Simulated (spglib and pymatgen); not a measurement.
Tb2FeCo3: one structure

An unreduced description of a crystal follows.

```
CELL_PARAMETERS angstrom
      0.00000    -3.00951     3.98780
      2.60631     1.50476    -7.97559
      2.60631     1.50476     3.98780
ATOMIC_POSITIONS crystal
  Co 0.58747 0.07651 0.53383
  Co 0.58747 0.57651 0.53383
  Co 0.08747 0.57651 0.03383
  Fe 0.08747 0.57651 0.53383
  Tb 0.08747 0.94927 0.16106
  Tb 0.08747 0.20374 0.90660
```

**Question.** Reduce this cell to its standard setting and name the space group.

**Answer.** Trigonal, point group -3m, Pearson symbol hR6; the primitive cell holds 6 atoms. Sites, in one of the equivalent choices of origin:

Space group R-3m, hexagonal axes (No. 166); a = b = 5.213 Å, c = 11.963 Å, α = β = 90.00°, γ = 120.00°

| atom | site | symmetry | x | y | z |
|---|---|---|---|---|---|
| Tb | 6c | 3m | 0.0000 | 0.0000 | 0.3728 |
| Fe | 3a | -3m | 0.0000 | 0.0000 | 0.0000 |
| Co | 9d | .2/m | 0.5000 | 0.5000 | 0.5000 |

Structure: Materials Project mp-1217710, relaxed with DFT. Worked out with spglib and pymatgen to 0.01 Å.
